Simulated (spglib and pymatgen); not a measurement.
The cell below is in an arbitrary setting: basis, origin, orientation and order of atoms are not standard.

```cif
data_Bi4Ce2Zn
_chemical_formula_sum 'Bi4 Ce2 Zn1'
_space_group_name_H-M_alt 'P 1'
_space_group_IT_number 1
_cell_length_a 4.58139
_cell_length_b 11.94955
_cell_length_c 4.58139
_cell_angle_alpha 67.456
_cell_angle_beta 90.000
_cell_angle_gamma 112.544
loop_
_space_group_symop_operation_xyz
  'x, y, z'
loop_
_atom_site_label
_atom_site_type_symbol
_atom_site_fract_x
_atom_site_fract_y
_atom_site_fract_z
_atom_site_occupancy
Bi1 Bi 0.68035 0.54297 0.51221 1
Bi2 Bi 0.18035 0.54297 0.01221 1
Bi3 Bi 0.02427 0.88689 0.66829 1
Bi4 Bi 0.83643 0.19905 0.85613 1
Ce1 Ce 0.42194 0.28456 0.27062 1
Ce2 Ce 0.43876 0.80138 0.25380 1
Zn1 Zn 0.18035 0.04297 0.01221 1
```

Q: Find the space group, the conventional cell and the occupied Wyckoff positions.

A: Tetragonal, point group -42m, Pearson symbol tP7; the primitive cell holds 7 atoms. Sites, in one of the equivalent choices of origin:

Space group P-4m2 (No. 115); a = b = 4.581 Å, c = 10.041 Å, α = β = γ = 90.00°

| atom | site | symmetry | x | y | z |
|---|---|---|---|---|---|
| Ce | 2g | 2mm. | 0.5000 | 0.0000 | 0.2416 |
| Zn | 1b | -4m2 | 0.5000 | 0.5000 | 0.0000 |
| Bi | 2g | 2mm. | 0.0000 | 0.5000 | 0.1561 |
| Bi | 1c | -4m2 | 0.5000 | 0.5000 | 0.5000 |
| Bi | 1d | -4m2 | 0.0000 | 0.0000 | 0.5000 |

Coordinates from mp-1226818 of the Materials Project (computed, not measured). By spglib and pymatgen, symprec 0.01 Å.
